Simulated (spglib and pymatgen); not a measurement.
Space group P4/nmm, origin choice 1 (No. 129); a = b = 6.1302 Å, c = 10.1202 Å, α = β = γ = 90.00°

```tsv
atom	site	symmetry	x	y	z
Ba	2a	-4m2	0.0000	0.0000	0.0000
Pb	2c	4mm	0.0000	0.5000	0.3065
Pb	2c	4mm	0.5000	0.0000	0.2644
I	2b	-4m2	0.5000	0.5000	0.5000
F	2c	4mm	0.5000	0.0000	0.0354
F	8j	..m	0.2360	0.2640	0.1802
```

Generate every atomic position in the conventional cell.

18 atoms, in fractional coordinates:

| atom | x | y | z |
|---|---|---|---|
| Ba | 0.0000 | 0.0000 | 0.0000 |
| Ba | 0.5000 | 0.5000 | 0.0000 |
| Pb | 0.0000 | 0.5000 | 0.3065 |
| Pb | 0.5000 | 0.0000 | 0.6935 |
| Pb | 0.0000 | 0.5000 | 0.7356 |
| Pb | 0.5000 | 0.0000 | 0.2644 |
| I | 0.0000 | 0.0000 | 0.5000 |
| I | 0.5000 | 0.5000 | 0.5000 |
| F | 0.0000 | 0.5000 | 0.9646 |
| F | 0.5000 | 0.0000 | 0.0354 |
| F | 0.2360 | 0.2640 | 0.1802 |
| F | 0.2360 | 0.7360 | 0.1802 |
| F | 0.2640 | 0.2360 | 0.8198 |
| F | 0.2640 | 0.7640 | 0.8198 |
| F | 0.7360 | 0.2360 | 0.8198 |
| F | 0.7360 | 0.7640 | 0.8198 |
| F | 0.7640 | 0.2640 | 0.1802 |
| F | 0.7640 | 0.7360 | 0.1802 |

The structure is the DFT-relaxed one (GGA, GGA+U or r2SCAN) of Materials Project entry mp-554245. (spglib and pymatgen; tolerance 0.01 Å.)
